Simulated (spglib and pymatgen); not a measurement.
The cell below is in an arbitrary setting: basis, origin, orientation and order of atoms are not standard.

```
BeTl2F4
1.0
    7.63320     0.00000    10.40952
    7.63320    -5.76009    10.40952
    0.00000     5.76009   -10.40952
Be F Tl
4 16 8
Direct
  0.48417   0.52261   0.52163
  0.82887   0.67791   0.67693
  0.82887   0.63999   0.13901
  0.48417   0.48469   0.98371
  0.34182   0.59663   0.59565
  0.48959   0.27631   0.77533
  0.54166   0.89006   0.66712
  0.34182   0.69537   0.19439
  0.77138   0.16034   0.38132
  0.98558   0.55834   0.27932
  0.97122   0.46723   0.46625
  0.97122   0.56597   0.06499
  0.82345   0.44245   0.94147
  0.82345   0.88629   0.88531
  0.32746   0.71646   0.99352
  0.48959   0.72015   0.71917
  0.77138   0.27254   0.99352
  0.54166   0.00226   0.27932
  0.98558   0.44614   0.66712
  0.32746   0.60426   0.38132
  0.82038   0.08485   0.58387
  0.49266   0.07775   0.07677
  0.20999   0.03858   0.03760
  0.20999   0.51708   0.01610
  0.82038   0.25003   0.24905
  0.10305   0.64552   0.64454
  0.10305   0.12402   0.62304
  0.49266   0.91257   0.41159
```

Task: Determine the space group and list the independent atoms.

Result: Orthorhombic, point group mmm, Pearson symbol oP28; the primitive cell holds 28 atoms. Sites, in one of the equivalent choices of origin:

Space group Pnma (No. 62); a = 7.633 Å, b = 5.760 Å, c = 10.410 Å, α = β = γ = 90.00°

| atom | site | symmetry | x | y | z |
|---|---|---|---|---|---|
| Be | 4c | .m. | 0.2310 | 0.2500 | 0.4223 |
| Tl | 4c | .m. | 0.0107 | 0.7500 | 0.3035 |
| Tl | 4c | .m. | 0.1674 | 0.2500 | 0.0861 |
| F | 4c | .m. | 0.0281 | 0.2500 | 0.4169 |
| F | 4c | .m. | 0.2006 | 0.7500 | 0.0647 |
| F | 8d | 1 | 0.3061 | 0.0280 | 0.3571 |

Coordinates from mp-3733 of the Materials Project (computed, not measured). By spglib and pymatgen, symprec 0.01 Å.
